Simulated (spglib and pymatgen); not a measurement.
Space group R-3m, hexagonal axes (No. 166); a = b = 3.5646 Å, c = 28.5695 Å, α = β = 90.00°, γ = 120.00°

```json
[
 {"atom": "Hf", "site": "6c", "symmetry": "3m", "x": "0.0000", "y": "0.0000", "z": "0.1212"},
 {"atom": "N", "site": "6c", "symmetry": "3m", "x": "0.0000", "y": "0.0000", "z": "0.1966"},
 {"atom": "Cl", "site": "6c", "symmetry": "3m", "x": "0.0000", "y": "0.0000", "z": "0.3914"}
]
```

Q: List all atoms of the conventional cell.

A: 18 atoms, in fractional coordinates:

```
atom       x       y       z
----  ------  ------  ------
Hf    0.0000  0.0000  0.1212
Hf    0.0000  0.0000  0.8788
Hf    0.3333  0.6667  0.5455
Hf    0.3333  0.6667  0.7879
Hf    0.6667  0.3333  0.2121
Hf    0.6667  0.3333  0.4545
N     0.0000  0.0000  0.1966
N     0.0000  0.0000  0.8034
N     0.3333  0.6667  0.4701
N     0.3333  0.6667  0.8633
N     0.6667  0.3333  0.1367
N     0.6667  0.3333  0.5299
Cl    0.0000  0.0000  0.3914
Cl    0.0000  0.0000  0.6086
Cl    0.3333  0.6667  0.0581
Cl    0.3333  0.6667  0.2753
Cl    0.6667  0.3333  0.7247
Cl    0.6667  0.3333  0.9419
```

Structure: Materials Project mp-541911, relaxed with DFT. Worked out with spglib and pymatgen to 0.01 Å.
